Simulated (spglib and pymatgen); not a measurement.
**Al$_{2}$Zn(SeS)$_{2}$ structure problem**

This cell was written in a non-standard basis with a shifted origin.

```
CELL_PARAMETERS angstrom
      1.97066    -1.40941     9.84725
      1.08455    -4.88289    -2.34522
      4.01864    -1.00167     3.60718
ATOMIC_POSITIONS crystal
  Al 0.90424 0.93977 0.14236
  Al 0.38358 0.17944 0.92335
  S  0.13384 0.29086 0.04950
  S  0.13384 0.81828 0.54642
  Se 0.65662 0.08410 0.25748
  Se 0.65662 0.54782 0.77010
  Zn 0.38504 0.68017 0.42116
```

Question: Reduce this cell to its standard setting and name the space group.

Answer: Monoclinic, point group 2, Pearson symbol mS14; the primitive cell holds 7 atoms. Sites, in one of the equivalent choices of origin:

Space group C2 (No. 5); a = 7.6879 Å, b = 10.6814 Å, c = 5.4922 Å, α = γ = 90.00°, β = 134.08°

| atom | site | symmetry | x | y | z |
|---|---|---|---|---|---|
| Al | 2a | 2 | 0.0000 | 0.5049 | 0.0000 |
| Al | 2b | 2 | 0.5000 | 0.2446 | 0.5000 |
| Zn | 2a | 2 | 0.0000 | 0.0042 | 0.0000 |
| Se | 4c | 1 | 0.2319 | 0.3684 | 0.4882 |
| S | 4c | 1 | 0.2637 | 0.1298 | 0.0122 |

The structure is the DFT-relaxed one (GGA, GGA+U or r2SCAN) of Materials Project entry mp-1228479. (spglib and pymatgen; tolerance 0.01 Å.)
